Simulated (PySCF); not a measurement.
PySCF input file for C2H7BeN, SMILES C[N]([BeH])C, B3LYP-D3(BJ)/def2-SVP. Coordinates come from a B3LYP-D3(BJ)/def2-SVP optimisation.

```python
import numpy as np
from pyscf import gto, scf, dft, df
from pyscf.hessian import thermo

mol = gto.M(
    atom='''
    Be    0.00000003    0.00000000   -1.73941883
    H     0.00000005   -0.00000001   -3.06775014
    N     0.00000001    0.00000000   -0.23077416
    C     1.20861913   -0.00000000    0.57144531
    C    -1.20861916   -0.00000000    0.57144527
    H     1.26674978    0.89123858    1.22849655
    H     1.26674978   -0.89123858    1.22849655
    H     2.10849603    0.00000000   -0.06524245
    H    -1.26674982   -0.89123858    1.22849651
    H    -1.26674982    0.89123858    1.22849650
    H    -2.10849603    0.00000000   -0.06524253
    ''',
    basis='def2-SVP',
    charge=0,
    spin=0,
    max_memory=1600,
    verbose=3,
)
mf = dft.RKS(mol, xc='b3lyp').density_fit(auxbasis='def2-universal-jkfit')
mf.disp = 'd3bj'
mf.grids.level = 3
mf.conv_tol = 1e-11
mf.max_cycle = 100
mf.kernel()

# [left out here: the lines that compute and print the analytic Hessian (its translational invariance restored by hand, since the grid's response is missing), thermochemistry and intensities]
```

It prints:

```
[...]
       8   H                 0.01  0.00  0.03   -0.13 -0.00  0.07    0.18  0.03  0.02
       9   H                 0.01 -0.00  0.03   -0.13  0.00  0.07    0.18 -0.03  0.02
      10   H                -0.04  0.00  0.05   -0.12  0.00  0.08   -0.31  0.00  0.27
Mode                                 9                  10                  11
Irrep
Freq [cm^-1]                     1086.0183           1103.6312           1167.2124
Reduced mass [au]                   1.3695              1.2244              1.4256
Force const [Dyne/A]                0.9517              0.8787              1.1443
Char temp [K]                    1562.5385           1587.8795           1679.3588
Normal mode                   x     y     z       x     y     z       x     y     z
       0  Be                 0.01  0.00  0.00   -0.00  0.00  0.00    0.00  0.00 -0.00
       1   H                -0.00  0.00  0.00    0.00  0.00  0.00    0.00 -0.01 -0.00
       2   N                 0.05 -0.00 -0.00   -0.00 -0.00 -0.00    0.00  0.09  0.00
       3   C                -0.00  0.00 -0.10    0.00 -0.09  0.00   -0.00 -0.09 -0.00
       4   C                -0.00  0.00  0.10   -0.00  0.09  0.00   -0.00 -0.09  0.00
       5   H                -0.31 -0.04 -0.01   -0.30  0.13 -0.27   -0.26  0.13 -0.27
       6   H                -0.31  0.04 -0.01    0.30  0.13  0.27    0.26  0.13  0.27
       7   H                 0.27 -0.00  0.28    0.00  0.21  0.00    0.00  0.19  0.00
       8   H                -0.31 -0.04  0.01    0.30 -0.13 -0.27   -0.26  0.13  0.27
       9   H                -0.31  0.04  0.01   -0.30 -0.13  0.27    0.26  0.13 -0.27
      10   H                 0.27 -0.00 -0.28   -0.00 -0.21  0.00    0.00  0.19 -0.00
Mode                                12                  13                  14
Irrep
Freq [cm^-1]                     1207.8983           1356.0909           1433.7246
Reduced mass [au]                   5.3458              2.7852              1.1479
Force const [Dyne/A]                4.5954              3.0178              1.3903
Char temp [K]                    1737.8968           1951.1129           2062.8105
Normal mode                   x     y     z       x     y     z       x     y     z
       0  Be                -0.01 -0.00 -0.00   -0.00 -0.00 -0.10    0.00 -0.00  0.00
       1   H                 0.04 -0.00 -0.00   -0.00 -0.00 -0.17   -0.01 -0.00  0.00
       2   N                 0.20 -0.00  0.00   -0.00 -0.00  0.18    0.02 -0.00 -0.00
       3   C                -0.11  0.00 -0.04    0.01 -0.00 -0.09    0.06  0.00  0.04
       4   C                -0.11  0.00  0.04   -0.01  0.00 -0.09    0.06  0.00 -0.04
       5   H                 0.04  0.01 -0.05   -0.17 -0.12  0.11   -0.33  0.13 -0.13
       6   H                 0.04 -0.01 -0.05   -0.17  0.12  0.11   -0.33 -0.13 -0.13
       7   H                -0.18 -0.00 -0.14    0.13  0.00  0.09   -0.21 -0.00 -0.33
       8   H                 0.04  0.01  0.05    0.17  0.12  0.11   -0.33  0.13  0.13
       9   H                 0.04 -0.01  0.05    0.17 -0.12  0.11   -0.33 -0.13  0.13
      10   H                -0.18 -0.00  0.14   -0.13 -0.00  0.09   -0.21 -0.00  0.33
Mode                                15                  16                  17
Irrep
Freq [cm^-1]                     1448.4431           1456.0646           1461.6985
Reduced mass [au]                   1.0362              1.0396              1.1899
Force const [Dyne/A]                1.2808              1.2986              1.4979
Char temp [K]                    2083.9872           2094.9528           2103.0587
Normal mode                   x     y     z       x     y     z       x     y     z
       0  Be                -0.00  0.00  0.00    0.00  0.00  0.00    0.00  0.00 -0.01
       1   H                 0.00 -0.00  0.00    0.00 -0.00  0.00   -0.00  0.00 -0.02
       2   N                -0.00  0.00 -0.00   -0.00  0.02 -0.00    0.00  0.00  0.01
       3   C                -0.00 -0.04 -0.00   -0.00  0.03  0.00    0.07  0.00  0.04
       4   C                 0.00  0.04 -0.00   -0.00  0.03  0.00   -0.07 -0.00  0.04
       5   H                 0.34  0.03 -0.09   -0.33 -0.03  0.09   -0.33  0.08 -0.04
       6   H                -0.34  0.03  0.09    0.33 -0.03 -0.09   -0.33 -0.08 -0.04
       7   H                 0.00  0.48  0.00    0.00 -0.49  0.00   -0.23  0.00 -0.37
       8   H                -0.34 -0.03 -0.09   -0.33 -0.03 -0.09    0.33 -0.08 -0.04
       9   H                 0.34 -0.03  0.09    0.33 -0.03  0.09    0.33  0.08 -0.04
      10   H                 0.00 -0.48 -0.00    0.00 -0.49 -0.00    0.23 -0.00 -0.37
Mode                                18                  19                  20
Irrep
Freq [cm^-1]                     1480.5288           1506.1978           2200.5481
Reduced mass [au]                   1.0434              1.1007              1.1642
Force const [Dyne/A]                1.3475              1.4713              3.3216
Char temp [K]                    2130.1512           2167.0832           3166.0987
Normal mode                   x     y     z       x     y     z       x     y     z
       0  Be                 0.00  0.00 -0.00    0.00  0.00 -0.03   -0.00  0.00  0.13
       1   H                -0.00  0.00 -0.00    0.00  0.00 -0.07   -0.00 -0.00 -0.92
       2   N                 0.01  0.00  0.00   -0.00  0.00  0.07   -0.00 -0.00 -0.02
       3   C                 0.02 -0.00 -0.03   -0.01  0.00  0.01   -0.00 -0.00  0.00
       4   C                 0.02 -0.00  0.03    0.01 -0.00  0.01    0.00  0.00  0.00
       5   H                -0.08 -0.26  0.36   -0.04  0.26 -0.35    0.01 -0.01  0.00
       6   H                -0.08  0.26  0.36   -0.04 -0.26 -0.35    0.01  0.01  0.00
       7   H                -0.14 -0.00 -0.23    0.14 -0.00  0.20   -0.00  0.00  0.00
       8   H                -0.08 -0.26 -0.36    0.04 -0.26 -0.35   -0.01  0.01  0.00
       9   H                -0.08  0.26 -0.36    0.04  0.26 -0.35   -0.01 -0.01  0.00
      10   H                -0.14 -0.00  0.23   -0.14 -0.00  0.20    0.00  0.00  0.00
Mode                                21                  22                  23
Irrep
Freq [cm^-1]                     2956.9605           2963.2635           3004.8803
Reduced mass [au]                   1.0373              1.0382              1.1031
Force const [Dyne/A]                5.3437              5.3714              5.8685
Char temp [K]                    4254.4078           4263.4764           4323.3538
Normal mode                   x     y     z       x     y     z       x     y     z
       0  Be                 0.00  0.00 -0.00   -0.00  0.00  0.00    0.00  0.00  0.00
       1   H                -0.00  0.00  0.00   -0.00  0.00 -0.01   -0.00 -0.00 -0.00
       2   N                 0.00  0.00  0.00    0.00  0.00 -0.00    0.00 -0.00 -0.00
       3   C                 0.02 -0.00  0.03   -0.02  0.00 -0.03    0.00  0.06  0.00
       4   C                 0.02 -0.00 -0.03    0.02 -0.00 -0.03    0.00  0.06 -0.00
       5   H                -0.01 -0.38 -0.26    0.02  0.38  0.27   -0.02 -0.38 -0.28
       6   H                -0.01  0.38 -0.26    0.02 -0.38  0.27    0.02 -0.38  0.28
       7   H                -0.18 -0.00  0.13    0.18  0.00 -0.13   -0.00  0.01  0.00
       8   H                -0.01 -0.38  0.26   -0.02 -0.38  0.27   -0.02 -0.38  0.28
       9   H                -0.01  0.38  0.26   -0.02  0.38  0.27    0.02 -0.38 -0.28
      10   H                -0.18 -0.00 -0.13   -0.18 -0.00 -0.13   -0.00  0.01 -0.00
Mode                                24                  25                  26
Irrep
Freq [cm^-1]                     3012.9522           3085.7293           3086.1215
Reduced mass [au]                   1.1055              1.0992              1.0992
Force const [Dyne/A]                5.9127              6.1668              6.1683
Char temp [K]                    4334.9674           4439.6774           4440.2417
Normal mode                   x     y     z       x     y     z       x     y     z
       0  Be                 0.00 -0.00  0.00    0.00 -0.00  0.00   -0.00  0.00  0.00
       1   H                -0.00 -0.00 -0.00   -0.00 -0.00 -0.00    0.00  0.00 -0.00
       2   N                -0.00  0.00 -0.00   -0.00 -0.00 -0.00    0.00  0.00 -0.00
       3   C                -0.00 -0.06 -0.00    0.04 -0.00 -0.04    0.04 -0.00 -0.04
       4   C                 0.00  0.06 -0.00    0.04 -0.00  0.04   -0.04  0.00 -0.04
       5   H                 0.01  0.38  0.28    0.01  0.12  0.08    0.01  0.12  0.08
       6   H                -0.01  0.38 -0.28    0.01 -0.12  0.08    0.01 -0.12  0.08
       7   H                 0.00 -0.01 -0.00   -0.52 -0.00  0.38   -0.51 -0.00  0.37
       8   H                -0.01 -0.38  0.28    0.01  0.12 -0.07   -0.01 -0.12  0.08
       9   H                 0.01 -0.38 -0.28    0.01 -0.12 -0.07   -0.01  0.12  0.08
      10   H                -0.00  0.01 -0.00   -0.51 -0.00 -0.37    0.52  0.00  0.38
temperature 298.1500 [K]
pressure 101325.00 [Pa]
Rotational constants [GHz] 9.40666 9.28666 4.96735
Symmetry number 2
Zero-point energy (ZPE) 0.08984 [Eh]   235862.469 [J/mol]
                           tot       elec      trans        rot        vib
Entropy [J/mol/K]       295.688      0.000    158.518     95.153     42.017
Cv [J/mol/K]             80.454      0.000     12.472     12.472     55.511
Cp [J/mol/K]             88.769      0.000     20.786     12.472     55.511
Internal energy [J/mol]                      3718.434   3718.434 243550.865
Internal energy [Eh]   -149.74308  -149.83868
Enthalpy [J/mol]                             6197.391   3718.434 243550.865
Enthalpy [Eh]          -149.74214
Gibbs free energy [J/mol]                  -41064.637 -24651.332 231023.403
Gibbs free energy [Eh] -149.77572
static polarisability / bohr^3: [[45.952  0.    -0.   ]
 [ 0.    38.635 -0.   ]
 [-0.    -0.    57.21 ]]
largest difference of analytic and finite-field dipole derivatives / e: 0.0018753457745155355
mode   freq/cm-1   IR/(km/mol)   Raman/(A^4/amu)   depolarisation
   1      193.07         5.005             0.889            0.750
   2      205.29         0.073             0.051            0.750
   3      239.22         0.000             0.330            0.750
   4      295.70         1.953             0.000            0.750
   5      383.07         0.020             1.815            0.711
   6      584.89       101.022             7.683            0.750
   7      610.97       150.852             0.050            0.750
   8      826.83         0.000            13.166            0.077
   9     1076.11        74.162            18.399            0.352
  10     1086.02         4.225             1.778            0.750
  11     1103.63         0.000             2.328            0.750
  12     1167.21         1.485             0.019            0.750
  13     1207.90        85.172             0.266            0.750
  14     1356.09        74.446            38.151            0.243
  15     1433.72         5.918            17.860            0.750
  16     1448.44         0.000            40.345            0.750
  17     1456.06         9.009             0.000            0.750
  18     1461.70        14.082             9.107            0.749
  19     1480.53        14.174             2.611            0.750
  20     1506.20         7.230            22.255            0.742
  21     2200.55       191.220            66.418            0.088
  22     2956.96        61.704            21.584            0.750
  23     2963.26       112.478           301.655            0.007
  24     3004.88       106.508           240.439            0.750
  25     3012.95         0.000            25.898            0.750
  26     3085.73        23.711            54.076            0.750
  27     3086.12        32.925            86.881            0.600
max |gradient| / (hartree/bohr): 4.166031263562772e-05
APT charges: [ 0.7015 -0.3103 -0.8761  0.4141  0.4141 -0.0743 -0.0743 -0.0231 -0.0743
 -0.0743 -0.0231]
```

Self-consistency was reached.
